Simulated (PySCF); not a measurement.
Gas-phase reaction: GeH3F + HF → GeH2F2 + H2

Method: PySCF energies plus ideal-gas RRHO corrections (1 bar). † marks an energy on the PBE0/def2-TZVP geometry and frequencies; other levels use their own. MP2 and CCSD(T) freeze the core. All species are closed-shell singlets. B3LYP is the form with VWN-RPA correlation. Ge: all electrons, no relativistic terms. GeH2F2: computed as isolated molecules; such fragments, hydroxides, amides, oligomers or adducts are transient or little studied in the gas. MP2 isn't extrapolated to the basis-set limit; its ΔH°(298 K) is -68.9 kJ in def2-SVP and -63.2 kJ in def2-TZVPP. CCSD(T) isn't extrapolated to the basis-set limit; its ΔH°(298 K) is -62.9 kJ in def2-SVP and -59.2 kJ in def2-TZVPP. The harmonic model lacks anharmonicity and excited electronic states, which grow with temperature; levels with a mode under 35 cm⁻¹ are left out.

| level | ΔE electronic, kJ | ΔH°(298 K), kJ | ΔS°(298 K), J/K | ΔG°(2000 K), kJ |
|---|---|---|---|---|
| B3LYP/def2-TZVP† | -57 | -67 | -18 | -46 |
| BLYP/def2-TZVP† | -62 | -72 | -18 | -51 |
| CCSD(T)/def2-SVP† | -53 | -63 | -18 | -42 |
| HF/def2-TZVP† | -55 | -64 | -18 | -43 |
| MP2/def2-SVP† | -59 | -69 | -18 | -48 |
| PBE/def2-SVP | -68 | -76 | -17 | -57 |
| PBE/def2-TZVP† | -55 | -65 | -18 | -44 |
| PBE0/def2-SVP† | -53 | -63 | -18 | -42 |
| LDA/def2-TZVP† | -50 | -60 | -18 | -39 |
ΔH° is lowest at PBE/def2-SVP and highest at LDA/def2-TZVP†. No reference value is set beside these.
